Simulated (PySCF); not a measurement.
Gas-phase reaction: SiH2ClNH2 + H3SiNH2 ⇌ SiH + 2 NH3 + SiH2Cl

Energies from PySCF, thermal terms from the rigid-rotor harmonic-oscillator model, ideal gas at 1 bar. † marks an energy on the PBE0/def2-TZVP geometry and frequencies; other levels use their own. 6-31G* has spherical d functions here. Open shells (unrestricted): SiH (multiplicity 2), SiH2Cl (multiplicity 2); the rest are closed-shell singlets. Spin-orbit splitting is ignored; it lowers the true energy and changes the entropy of SiH. SiH2ClNH2, H3SiNH2, SiH2Cl: computed as isolated molecules; such fragments, hydroxides, amides, oligomers or adducts are transient or little studied in the gas.

PBE0/def2-TZVP gives ΔH°(298 K) = 583 kJ.

What do HF/6-31G*, PBE/def2-TZVP†, PBE0/def2-QZVP† give?

HF/6-31G*: 505 kJ; PBE/def2-TZVP†: 566 kJ; PBE0/def2-QZVP†: 578 kJ. For scale, ΔH°(298 K) is 583 kJ at this level, 610 kJ at ωB97M-V/def2-TZVP†, and runs from 505 to 698 kJ over the 20 levels computed († marks an energy on the PBE0/def2-TZVP geometry).
